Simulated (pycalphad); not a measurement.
An equivalent pycalphad script:

```python
from pycalphad import Database, equilibrium, calculate, variables as v
import numpy as np
db = Database('COST507.tdb')
comps = ['MG', 'ZN', 'VA']
phases = ['HCP_A3', 'HCP_ZN', 'LAVES_C14', 'LIQUID', 'MG2ZN11', 'MG2ZN3', 'MG7ZN3', 'MGZN', 'MGZN2']
eq = equilibrium(db, comps, phases, {v.X('ZN'): 0.1554, v.T: np.arange(1050, 349, -25), v.P: 101325, v.N: 1}, output=['HM', 'SM'])
```

All values are pycalphad results on the COST 507 light-alloy database (1999) (1 atm), not direct measurements. These are 1990s assessments: newer ones move some temperatures and phases. Amounts are mole fractions of atoms.

Results at three of the temperatures:

```
T = 825.00 K, P = 101325 Pa, N = 1 mol of atoms
G = -40596 J/mol, H = 19621 J/mol, S = 72.99 J/(mol K)  (SER reference)
chemical potentials (J/mol): Mg -35770, Zn -66828
phase             fraction      x(Mg)      x(Zn)
LIQUID              1.0000     0.8446     0.1554
```

```
T = 775.00 K, P = 101325 Pa, N = 1 mol of atoms
G = -37004 J/mol, H = 17445 J/mol, S = 70.26 J/(mol K)  (SER reference)
chemical potentials (J/mol): Mg -32380, Zn -62135
phase             fraction      x(Mg)      x(Zn)
LIQUID              0.9458     0.8366     0.1634
HCP_A3              0.0542     0.9849     0.0151
```

```
T = 675.00 K, P = 101325 Pa, N = 1 mol of atoms
G = -30411 J/mol, H = 11529 J/mol, S = 62.13 J/(mol K)  (SER reference)
chemical potentials (J/mol): Mg -26763, Zn -50241
phase             fraction      x(Mg)      x(Zn)
LIQUID              0.5852     0.7521     0.2479
HCP_A3              0.4148     0.9752     0.0248
```

Changes of the phase set, refined by bisection:

| T (°C) | phases above | phases below |
|---|---|---|
| 510.3 | liquid | hcp + liquid |
| 341.1 | hcp + liquid | hcp + MG7ZN3 |
| 321 ± 6 | hcp + MG7ZN3 | hcp + MGZN |

Database names, with the compositions (at.%) that they take in these runs: MG7ZN3: Mg 72 Zn 28; MGZN: Zn 52 Mg 48. HCP_A3 is hcp.
